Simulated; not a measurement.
# Pt(100) / 3 layers Rh(100) / Pt(100): resistance against film thickness, part 2 of 2

Wanted: interface resistance and thickness dependence for Pt(100) / 3 layers Rh(100) / Pt(100).

unnamed code; plane-wave DFT, PBEsol, PAW files; ballistic transport by layer matching (Landauer), zero bias; PAW set soft_1.

So far. Step 2 (With 3 layers): The lead's potential steps by 6.5 meV from period to period, small in itself. The program estimates the junction's conductance to 5.1 % from the k-mesh, 2 % from the leads' distance from neutral and 4.4 % from their steps. Step 3 (With 5 layers, k-mesh 13×13×1, film layers 5): The conductance of the junction is 1.4e15 S/m², 11 % under the 1.5e15 S/m² of the last finished run.

**4. With 6 layers, k-mesh 13×13×1, film layers 6**

The stack now holds 6 film layers; the k-mesh follows the cell, and the energies span -0.27 to 0.27 eV.

System of this step: Pt(100) / 6 layers Rh(100) / Pt(100). The cell holds 14 atoms: 8 Pt and 6 Rh. Its edges and angles: a = 2.773 Å, b = 2.773 Å, c = 26.416 Å, α = 90.0°, β = 90.0°, γ = 90.0°. It derives from Pt and Rh. Regions: lead, 8 atoms (8 Pt); films, 6 atoms (6 Rh). The structure is stacked along c, and the current runs across the ab planes.

Input file input.yaml:

```yaml
crystal:
  lattice:
    - [2.7731313745, 0.0, 0.0]
    - [0.0, 2.7731313745, 0.0]
    - [0.0, 0.0, 26.4163077169]
  atoms:
    - { symbol: Pt, position: [0.0, 0.0, 0.0371153308] }
    - { symbol: Pt, position: [0.5, 0.5, 0.1113459925] }
    - { symbol: Pt, position: [0.0, 0.0, 0.1855766541] }
    - { symbol: Pt, position: [0.5, 0.5, 0.2598073158] }
    - { symbol: Rh, position: [0.0, 0.0, 0.3307688721] }
    - { symbol: Rh, position: [0.5, 0.5, 0.3984613233] }
    - { symbol: Rh, position: [0.0, 0.0, 0.4661537744] }
    - { symbol: Rh, position: [0.5, 0.5, 0.5338462256] }
    - { symbol: Rh, position: [0.0, 0.0, 0.6015386767] }
    - { symbol: Rh, position: [0.5, 0.5, 0.6692311279] }
    - { symbol: Pt, position: [0.0, 0.0, 0.7401926842] }
    - { symbol: Pt, position: [0.5, 0.5, 0.8144233459] }
    - { symbol: Pt, position: [0.0, 0.0, 0.8886540075] }
    - { symbol: Pt, position: [0.5, 0.5, 0.9628846692] }
kpoints:
  mp_grid: { grid: [13, 13, 1] }
hamiltonian:
  xc: pbesol
  pseudopotentials: { kind: paw, paw: { folder: soft_1 }, xc_functional: pbe }
scf:
  occupations: { method: fermi_dirac, width: 0.1 }
output:
  transmission:
    leads: [[0, 1]]
    kmesh: [26, 26]
    e_range: [-0.27, 0.27]
    de: 0.036
  write_potential: true
  write_density: true
  volumetric_format: npy
```

On the command line:

```bash
$ dft run input.yaml --threads 4 --pin off --max-ram 8192MiB --backend cpu --events-out ev --progress --plain --runs-dir out
```

Numbers of over 12 decimals in the logs are rounded to 6 here.

The program printed:

```text
[...]
Crystal: 14 atoms, lattice volume = 203.148 Å³
Basis set: ecut = 420 eV, 4045 PW (Γ)
Bands: 148, of which v1, the nominal top of the filled ones, is band 123 counted from 1 (122 counted from 0)
Symmetry: 16 space group operations
[...]
k-points: 28 of 169
[...]
--- Transmission ---
  basis      : 69 plane waves across, 49 finite elements along
  points     : 105, standing for a mesh of 26 x 26
[...]
filled         : 7.1 meV over the level at which it is neutral
    channels       : 2.125740e0 a spin
[...]
slowest decay  : 0.0224 /Å at (0.4615, 0.0385)
  junction   : crystal 0 to crystal 0, 0.70 to 25.15 Å
    transmission   : 1.313125e0 a spin
[...]
resistance     : 2.8149e-4 Ω µm² beyond half of each lead's own
[key lines of the parts left out:]
SCF converged after 11 iterations
Free energy (F): -137115.977194 eV
Fermi energy:    22.836412 eV
```

Run time: 2 min. Hardware: 4 threads of Arm Neoverse V1, shared host; peak memory 1.2 GiB.

This step gave:

| Property | Result |
| --- | --- |
| free energy | -137115.9772 eV |
| energy at zero smearing | -137115.6223 eV |
| Fermi energy | 22.84 eV |
| step of the lead's potential | 8.1 meV |
| ballistic conductance of the lead | 2.20e15 S/m² |
| estimated errors of the lead's conductance | 0, 5, 1.2 % (band edges, k-mesh, distance from neutral) |
| lead conductance per cell | 2.188 G₀ |
| conductance of the junction | 1.36e15 S/m² |
| junction conductance per cell | 1.350 G₀ |
| estimated errors of the junction's conductance | 0.1, 0.2, 4.7, 8.3, 1.1 % (energy step, band edges, k-mesh, leads' steps, distance from neutral) |
| area resistance that the stack adds (contact term taken off, spin by spin) | 0.2815 fΩ m² |

Per spin. Transmission, zone mean against energy, zero at the Fermi level:

| energy (eV) | transmission, zone mean |
| --- | --- |
| -0.270 | 1.54 |
| -0.234 | 1.57 |
| -0.198 | 1.55 |
| -0.162 | 1.54 |
| -0.126 | 1.48 |
| -0.090 | 1.48 |
| -0.054 | 1.47 |
| -0.018 | 1.40 |
| 0.018 | 1.31 |
| 0.054 | 1.24 |
| 0.090 | 1.10 |
| 0.126 | 1.06 |
| 0.162 | 0.989 |
| 0.198 | 0.943 |
| 0.234 | 0.907 |
| 0.270 | 0.874 |

The conductance of the junction is 1.4e15 S/m², 0.66 % under the 1.4e15 S/m² of the last finished run, within the error estimates, leads' steps apart, of 5 and 4.7 %.

**5. With 8 layers, k-mesh 13×13×1, film layers 8**

The stack now holds 8 film layers; the k-mesh follows the cell, and the energies span -0.27 to 0.27 eV.

System of this step: Pt(100) / 8 layers Rh(100) / Pt(100). The cell holds 16 atoms: 8 Pt and 8 Rh. Cell: a = 2.773 Å, b = 2.773 Å, c = 29.993 Å, α = 90.0°, β = 90.0°, γ = 90.0°. It derives from Pt and Rh. Regions: lead, 8 atoms (8 Pt); films, 8 atoms (8 Rh). The structure is stacked along c, and the current runs across the ab planes.

input.yaml, the sections that differ from step 4:

```yaml
crystal:
  lattice:
    - [2.7731313745, 0.0, 0.0]
    - [0.0, 2.7731313745, 0.0]
    - [0.0, 0.0, 29.9926769559]
  atoms:
    - { symbol: Pt, position: [0.0, 0.0, 0.0326896463] }
    - { symbol: Pt, position: [0.5, 0.5, 0.0980689388] }
    - { symbol: Pt, position: [0.0, 0.0, 0.1634482313] }
    - { symbol: Pt, position: [0.5, 0.5, 0.2288275238] }
    - { symbol: Rh, position: [0.0, 0.0, 0.2913275238] }
    - { symbol: Rh, position: [0.5, 0.5, 0.3509482313] }
    - { symbol: Rh, position: [0.0, 0.0, 0.4105689388] }
    - { symbol: Rh, position: [0.5, 0.5, 0.4701896463] }
    - { symbol: Rh, position: [0.0, 0.0, 0.5298103537] }
    - { symbol: Rh, position: [0.5, 0.5, 0.5894310612] }
    - { symbol: Rh, position: [0.0, 0.0, 0.6490517687] }
    - { symbol: Rh, position: [0.5, 0.5, 0.7086724762] }
    - { symbol: Pt, position: [0.0, 0.0, 0.7711724762] }
    - { symbol: Pt, position: [0.5, 0.5, 0.8365517687] }
    - { symbol: Pt, position: [0.0, 0.0, 0.9019310612] }
    - { symbol: Pt, position: [0.5, 0.5, 0.9673103537] }
# kpoints, hamiltonian, scf, output: as in step 4
```

The program printed:

```text
[...]
Crystal: 16 atoms, lattice volume = 230.651 Å³
Basis set: ecut = 420 eV, 4585 PW (Γ)
Bands: 168, of which v1, the nominal top of the filled ones, is band 140 counted from 1 (139 counted from 0)
Symmetry: 16 space group operations
[...]
k-points: 28 of 169
[...]
--- Transmission ---
  basis      : 69 plane waves across, 57 finite elements along
  points     : 105, standing for a mesh of 26 x 26
[...]
filled         : 7.3 meV over the level at which it is neutral
    channels       : 2.125740e0 a spin
[...]
slowest decay  : 0.0227 /Å at (0.4615, 0.0385)
  junction   : crystal 0 to crystal 0, 0.70 to 28.73 Å
    transmission   : 1.331150e0 a spin
[...]
resistance     : 2.8311e-4 Ω µm² beyond half of each lead's own
[key lines of the parts left out:]
SCF converged after 11 iterations
Free energy (F): -149793.467418 eV
Fermi energy:    22.768002 eV
```

Wall time 2.4 min (4 threads); peak memory 1.4 GiB; 8.3 min of CPU time.

This step gave:

* free energy: -149793.4674 eV
* energy at zero smearing: -149793.0594 eV
* Fermi energy: 22.77 eV
* step of the lead's potential: 8 meV
* lead conductance per cell: 2.187 G₀
* junction conductance per cell: 1.347 G₀
* estimated errors of the junction's conductance: 0.7, 0.1, 5, 6.3, 1 % (energy step, band edges, k-mesh, leads' steps, distance from neutral)
* area resistance that the stack adds (contact term taken off, spin by spin): 0.2831 fΩ m²

Per spin. The transmission, zone mean by energy, zero at the Fermi level:

| energy (eV) | transmission, zone mean |
| --- | --- |
| -0.270 | 1.46 |
| -0.234 | 1.46 |
| -0.198 | 1.44 |
| -0.162 | 1.43 |
| -0.126 | 1.38 |
| -0.090 | 1.45 |
| -0.054 | 1.45 |
| -0.018 | 1.40 |
| 0.018 | 1.33 |
| 0.054 | 1.22 |
| 0.090 | 1.11 |
| 0.126 | 1.08 |
| 0.162 | 1.03 |
| 0.198 | 1.00 |
| 0.234 | 0.954 |
| 0.270 | 0.925 |

The conductance of the junction is 1.4e15 S/m², 0.24 % under the 1.4e15 S/m² of the last finished run, within the error estimates, leads' steps apart, of 4.7 and 5 %.

**6. With 10 layers, k-mesh 13×13×1, film layers 10**

The stack now holds 10 film layers; the k-mesh follows the cell, and the energies span -0.27 to 0.27 eV.

System of this step: Pt(100) / 10 layers Rh(100) / Pt(100). The cell holds 18 atoms: 8 Pt and 10 Rh. Its edges and angles: a = 2.773 Å, b = 2.773 Å, c = 33.569 Å, α = 90.0°, β = 90.0°, γ = 90.0°. It derives from Pt and Rh. Regions: lead, 8 atoms (8 Pt); films, 10 atoms (10 Rh). The structure is stacked along c, and the current runs across the ab planes.

input.yaml, the sections that differ from step 5:

```yaml
crystal:
  lattice:
    - [2.7731313745, 0.0, 0.0]
    - [0.0, 2.7731313745, 0.0]
    - [0.0, 0.0, 33.5690461948]
  atoms:
    - { symbol: Pt, position: [0.0, 0.0, 0.0292069663] }
    - { symbol: Pt, position: [0.5, 0.5, 0.0876208988] }
    - { symbol: Pt, position: [0.0, 0.0, 0.1460348314] }
    - { symbol: Pt, position: [0.5, 0.5, 0.2044487639] }
    - { symbol: Rh, position: [0.0, 0.0, 0.2602901572] }
    - { symbol: Rh, position: [0.5, 0.5, 0.3135590111] }
    - { symbol: Rh, position: [0.0, 0.0, 0.3668278651] }
    - { symbol: Rh, position: [0.5, 0.5, 0.4200967191] }
    - { symbol: Rh, position: [0.0, 0.0, 0.473365573] }
    - { symbol: Rh, position: [0.5, 0.5, 0.526634427] }
    - { symbol: Rh, position: [0.0, 0.0, 0.5799032809] }
    - { symbol: Rh, position: [0.5, 0.5, 0.6331721349] }
    - { symbol: Rh, position: [0.0, 0.0, 0.6864409889] }
    - { symbol: Rh, position: [0.5, 0.5, 0.7397098428] }
    - { symbol: Pt, position: [0.0, 0.0, 0.7955512361] }
    - { symbol: Pt, position: [0.5, 0.5, 0.8539651686] }
    - { symbol: Pt, position: [0.0, 0.0, 0.9123791012] }
    - { symbol: Pt, position: [0.5, 0.5, 0.9707930337] }
# kpoints, hamiltonian, scf, output: as in step 5
```

The program printed:

```text
[...]
Crystal: 18 atoms, lattice volume = 258.155 Å³
Basis set: ecut = 420 eV, 5149 PW (Γ)
Bands: 189, of which v1, the nominal top of the filled ones, is band 157 counted from 1 (156 counted from 0)
Symmetry: 16 space group operations
[...]
k-points: 28 of 169
[...]
--- Transmission ---
  basis      : 69 plane waves across, 63 finite elements along
  points     : 105, standing for a mesh of 26 x 26
[...]
filled         : 9.3 meV over the level at which it is neutral
    channels       : 2.102071e0 a spin
[...]
slowest decay  : 0.0243 /Å at (0.4615, 0.0385)
  junction   : crystal 0 to crystal 0, 0.70 to 32.31 Å
    transmission   : 1.282456e0 a spin
[...]
resistance     : 3.0541e-4 Ω µm² beyond half of each lead's own
[key lines of the parts left out:]
SCF converged after 11 iterations
Free energy (F): -162470.957281 eV
Fermi energy:    22.712066 eV
```

It took 2.8 min on 4 threads; peak memory 1.7 GiB.

This step gave:

```
free energy                                                                : -162470.9573 eV
energy at zero smearing                                                    : -162470.4931 eV
Fermi energy                                                               : 22.71 eV
step of the lead's potential                                               : 7.8 meV
estimated errors of the lead's conductance                                 : 0, 5, 1.6 % (band edges, k-mesh, distance from neutral)
lead conductance per cell                                                  : 2.179 G₀
conductance of the junction                                                : 1.31e15 S/m²
junction conductance per cell                                              : 1.304 G₀
estimated errors of the junction's conductance                             : 0.6, 0.1, 5, 35.5, 1.3 % (energy step, band edges, k-mesh, leads' steps, distance from neutral)
area resistance that the stack adds (contact term taken off, spin by spin) : 0.3054 fΩ m²
```

Per spin. Transmission, zone mean against energy, zero at the Fermi level:

| energy (eV) | transmission, zone mean |
| --- | --- |
| -0.270 | 1.45 |
| -0.234 | 1.48 |
| -0.198 | 1.48 |
| -0.162 | 1.48 |
| -0.126 | 1.46 |
| -0.090 | 1.48 |
| -0.054 | 1.40 |
| -0.018 | 1.35 |
| 0.018 | 1.28 |
| 0.054 | 1.21 |
| 0.090 | 1.08 |
| 0.126 | 1.05 |
| 0.162 | 1.04 |
| 0.198 | 0.969 |
| 0.234 | 0.932 |
| 0.270 | 0.875 |

The conductance of the junction is 1.3e15 S/m², 3.1 % under the 1.4e15 S/m² of the last finished run, within the error estimates, leads' steps apart, of 5 and 5 %. The estimate from the leads' steps, 36 %, is larger still.

**7. Cost and result by level**

Times are for 4 threads of Arm Neoverse V1, shared host. The runs compared:

| no. | film layers | area resistance that the stack adds (contact term taken off, spin by spin) (fΩ m²) | conductance of the junction (S/m²) | time | memory (GiB) |
| --- | --- | --- | --- | --- | --- |
| 1 | 3 | 0.1955 | 1.53e15 | 3.4 min | 1.2 |
| 2 | 5 | 0.2732 | 1.37e15 | 2 min | 1.2 |
| 3 | 6 | 0.2815 | 1.36e15 | 2 min | 1.2 |
| 4 | 8 | 0.2831 | 1.36e15 | 2.4 min | 1.4 |
| 5 | 10 | 0.3054 | 1.31e15 | 2.8 min | 1.7 |

**8. With 5 layers**

The run is repeated with changed settings as a check of sensitivity.

This step: plane-wave DFT, PBEsol, PAW files; ballistic transport by layer matching (Landauer), zero bias; changed: kpoints.mp_grid.shift = [0.5, 0.5, 0.0], kpoints.mp_grid.grid = [9, 9, 1]; PAW set soft_1.

System of this step: Pt(100) / 5 layers Rh(100) / Pt(100). The cell holds 14 atoms: 9 Pt and 5 Rh. Cell: a = 2.773 Å, b = 2.773 Å, c = 26.589 Å, α = 90.0°, β = 90.0°, γ = 90.0°. It derives from Pt and Rh. Regions: lead, 9 atoms (9 Pt); films, 5 atoms (5 Rh). The structure is stacked along c, and the current runs across the ab planes.

input.yaml, the sections that differ from step 6:

```yaml
crystal:
  lattice:
    - [2.7731313745, 0.0, 0.0]
    - [0.0, 2.7731313745, 0.0]
    - [0.0, 0.0, 26.5890230974]
  atoms:
    - { symbol: Pt, position: [0.0, 0.0, 0.0368742393] }
    - { symbol: Pt, position: [0.5, 0.5, 0.1106227178] }
    - { symbol: Pt, position: [0.0, 0.0, 0.1843711964] }
    - { symbol: Pt, position: [0.5, 0.5, 0.258119675] }
    - { symbol: Rh, position: [0.0, 0.0, 0.3286202836] }
    - { symbol: Rh, position: [0.5, 0.5, 0.3958730221] }
    - { symbol: Rh, position: [0.0, 0.0, 0.4631257607] }
    - { symbol: Rh, position: [0.5, 0.5, 0.5303784993] }
    - { symbol: Rh, position: [0.0, 0.0, 0.5976312379] }
    - { symbol: Pt, position: [0.5, 0.5, 0.6681318465] }
    - { symbol: Pt, position: [0.0, 0.0, 0.741880325] }
    - { symbol: Pt, position: [0.5, 0.5, 0.8156288036] }
    - { symbol: Pt, position: [0.0, 0.0, 0.8893772822] }
    - { symbol: Pt, position: [0.5, 0.5, 0.9631257607] }
kpoints:
  mp_grid: { grid: [9, 9, 1], shift: [0.5, 0.5, 0.0] }
# hamiltonian, scf, output: as in step 6
```

The program printed:

```text
[...]
Crystal: 14 atoms, lattice volume = 204.476 Å³
Basis set: ecut = 420 eV, 4061 PW (Γ)
Bands: 149, of which v1, the nominal top of the filled ones, is band 124 counted from 1 (123 counted from 0)
Symmetry: 16 space group operations
[...]
k-points: 15 of 81
[...]
SCF iter   1: F=—  HF=-143173.003392 eV  |F-HF|=—  |Δ(HF+E_count)|=         —  Δρ=1.40e-1  dr2=1.13e3  ethr=3.10e-3  ⟨swp⟩=4.7  Hψ=6640  notcnv=0  defer=63
[...]
SCF iter  11: F=-143162.609046 eV  HF=-143162.609046 eV  |F-HF|=2.14e-8  |Δ(HF+E_count)|=   7.07e-9  Δρ=6.65e-7  dr2=2.16e-8  ethr=4.05e-11  ⟨swp⟩=8.1  Hψ=5857  notcnv=0
SCF 1 converged in 11 iterations: F = -143162.609046 eV  dr2 = 2.16e-8
[...]
transmission: 507 of 5040 steps passed
transmission: 1008 of 5040 steps passed
[...]
transmission: 5040 of 5040 steps passed
SCF converged after 11 iterations
Free energy (F): -143162.609046 eV
[...]
Internal energy: -143161.910357 eV  (E = F + TS)
E sigma→0 (E₀):  -143162.259702 eV
Entropy (-TS):   -0.698689 eV (-49.906 meV/atom)
Fermi energy:    22.907737 eV
[...]
--- Band table (eV; the first three rows and the last of 15) ---
  k-point 0: bands = [... 120 lower, 22.1824, 22.2438, 22.3016, 22.4031, 22.5224, 22.5477, 22.5957, 22.6473, ... 21 higher]
  k-point 1: bands = [... 120 lower, 22.0462, 22.1525, 22.2538, 22.3300, 22.3339, 22.4156, 22.5058, 22.5378, ... 21 higher]
  k-point 2: bands = [... 120 lower, 22.0784, 22.1133, 22.3144, 22.6022, 22.7288, 22.7740, 22.7881, 22.8851, ... 21 higher]
  k-point 14: bands = [... 120 lower, 23.4549, 23.4951, 23.5291, 23.5293, 23.7457, 23.7457, 24.8520, 24.8520, ... 21 higher]
--- Transmission ---
  basis      : 69 plane waves across, 48 finite elements along
  points     : 105, standing for a mesh of 26 x 26
[...]
filled         : 6.6 meV over the level at which it is neutral
    channels       : 2.127219e0 a spin
[...]
slowest decay  : 0.0223 /Å at (0.4615, 0.0385)
  junction   : crystal 0 to crystal 0, -0.70 to 23.93 Å
    transmission   : 1.369323e0 a spin
[...]
resistance     : 2.6279e-4 Ω µm² beyond half of each lead's own
```

The job ended after 1.9 min (4 threads; peak memory 0.99 GiB).

Residual by cycle:

cycle, log10 residual and a bar from the least value:
```
        1        3.1 ##############################
        2        2.5 #############################
        3        0.3 ######################
        4        0.6 #######################
        5       -0.9 ###################
        6       -2.9 #############
        7       -4.1 ##########
        8       -4.4 #########
        9       -5.1 #######
       10       -6.4 ####
       11       -7.7
```

The run finished with changed settings (kpoints.mp_grid.shift = [0.5, 0.5, 0.0] and kpoints.mp_grid.grid = [9, 9, 1]); it serves as a test.

The two runs compared:

| quantity | this run | sound run | difference |
| --- | --- | --- | --- |
| free energy (eV) | -143162.61 | -143162.64 | 0.0316 |
| energy at zero smearing (eV) | -143162.26 | -143162.28 | 0.0225 |
| Fermi energy (eV) | 22.908 | 22.909 | -0.00138 |
| step of the lead's potential (meV) | 6.3 | 8 | -1.70 |
| ballistic conductance of the lead (S/m²) | 2.204e15 | 2.188e15 | 1.7e13 |
| lead conductance per cell (G₀) | 2.1880 | 2.1715 | 0.0166 |
| conductance of the junction (S/m²) | 1.396e15 | 1.369e15 | 2.7e13 |
| junction conductance per cell (G₀) | 1.3855 | 1.3591 | 0.0264 |
| area resistance that the stack adds (contact term taken off, spin by spin) (fΩ m²) | 0.26279 | 0.27320 | -0.0104 |

One result that differs is the step of the lead's potential, 6.3 meV against 8 meV.

**9. What came out**

```yaml
area_resistance_3_layers: 0.196 fΩ m²
area_resistance_5_layers: 0.273 fΩ m²
area_resistance_6_layers: 0.281 fΩ m²
area_resistance_8_layers: 0.283 fΩ m²
area_resistance_10_layers: 0.305 fΩ m²
```

**Reading.** The stack adds 0.20 fΩ m² with 3 layers and 0.31 fΩ m² with 10. From 5 layers on no step exceeds the two runs' error estimates together, as expected where only the two interfaces scatter; half the mean, 0.14 fΩ m², is a rough coherent figure for one interface. Atoms sit on ideal sites and aren't relaxed. Spin-orbit coupling is left out, which matters for Pt. The program's estimate of the error from the leads' steps alone runs to 36 %, although the steps are small; only longer leads would test it. Rh(100) is stretched by 3.1 % in plane to fit Pt(100), at its own atomic volume.

[Logs are printed without paths, hosts, clocks, repeated set-up lines and the standing remarks that a program may print on its own settings, such as how far it seeks lower states.]

[Hosts, paths, dates, database ids (printed as entryN), source tags and the programs' standing remarks are cut or masked in the printed files.]
